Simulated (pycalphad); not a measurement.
CALPHAD calculation (pycalphad, COST 507 light-alloy database (1999)), 1 atm. The data set is of 1999 and partly superseded. Kinetics are ignored, which matters at the lower temperatures.

Al-0.585Mg-21.39Cu (wt.%): equilibrium cooling sequence

```
T (K)               phases above               phases below
-----  -------------------------  -------------------------
867.7                     liquid               fcc + liquid
816.3               fcc + liquid  ALCU_THETA + fcc + liquid
805.6  ALCU_THETA + fcc + liquid           ALCU_THETA + fcc
631.0           ALCU_THETA + fcc  ALCU_THETA + fcc + SPHASE
```

Changes were sought between steps of 25 K, so a narrower field can be missed.

Database names, with the compositions (at.%) that they take in these runs: ALCU_THETA: Al 67 Cu 32; SPHASE: Al 50 Mg 25 Cu 25.
